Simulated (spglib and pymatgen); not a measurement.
# WSeS: one structure

```cif
data_S4Se4W4
_chemical_formula_sum 'W4 Se4 S4'
_space_group_name_H-M_alt 'P-3m1'
_space_group_IT_number 164
_space_group_name_Hall '-P 3 2"'
_cell_length_a 3.25432
_cell_length_b 3.25432
_cell_length_c 36.89403
_cell_angle_alpha 90.000
_cell_angle_beta 90.000
_cell_angle_gamma 120.000
loop_
_atom_site_label
_atom_site_type_symbol
_atom_site_symmetry_multiplicity
_atom_site_Wyckoff_symbol
_atom_site_fract_x
_atom_site_fract_y
_atom_site_fract_z
_atom_site_occupancy
W1 W 2 d 0.66667 0.33333 0.28183 1
W2 W 2 d 0.33333 0.66667 0.09393 1
Se1 Se 2 d 0.33333 0.66667 0.32808 1
Se2 Se 2 d 0.33333 0.66667 0.23557 1
S1 S 2 d 0.66667 0.33333 0.05196 1
S2 S 2 d 0.66667 0.33333 0.13590 1
```

Which lines does a powder of this crystal give with Cu Kα radiation (λ = 1.54184 Å)?

Simulated powder pattern, Cu Kα, λ = 1.54184 Å (kinematic, ideal powder, no thermal factors, no anomalous dispersion; the 30 strongest lines at most, above 1 %, up to 2θ = 90°):

```csv
2θ (°),d (Å),I/Imax (%),hkl
2.39,36.894,100,(0001)
4.79,18.447,47,(0002)
7.19,12.298,6.9,(0003)
11.99,7.379,23,(0005)
14.40,6.149,5.8,(0006)
31.75,2.818,4.8,(1 0 -1 0)
32.13,2.786,2.5,(0 1 -1 2)+(1 0 -1 2)
32.60,2.747,3.4,(1 0 -1 3)+(0 1 -1 3)
34.05,2.633,3.3,(1 0 -1 5)+(0 1 -1 5)
35.02,2.562,2.1,(0 1 -1 6)+(1 0 -1 6)
37.40,2.405,14,(1 0 -1 8)+(0 1 -1 8)
39.06,2.306,1.1,(0 0 0 16)
40.27,2.240,2.3,(1 0 -1 10)+(0 1 -1 10)
41.87,2.158,1.1,(0 1 -1 11)+(1 0 -1 11)
45.35,2.000,7.9,(0 1 -1 13)+(1 0 -1 13)
47.22,1.925,2.7,(1 0 -1 14)+(0 1 -1 14)
52.06,1.757,1.3,(0 0 0 21)
56.56,1.627,3.7,(1 1 -2 0)
58.05,1.589,2.7,(1 1 -2 5)
58.69,1.573,1.0,(1 1 -2 6)
62.27,1.491,1.1,(0 1 -1 21)+(1 0 -1 21)
69.79,1.348,2.3,(0 2 -2 8)+(2 0 -2 8)
70.88,1.329,1.2,(1 1 -2 16)
75.30,1.262,1.8,(2 0 -2 13)+(0 2 -2 13)
80.45,1.194,2.2,(1 1 -2 21)
```

The structure is the DFT-relaxed one (GGA, GGA+U or r2SCAN) of Materials Project entry mp-1028663. By spglib and pymatgen, symprec 0.01 Å.
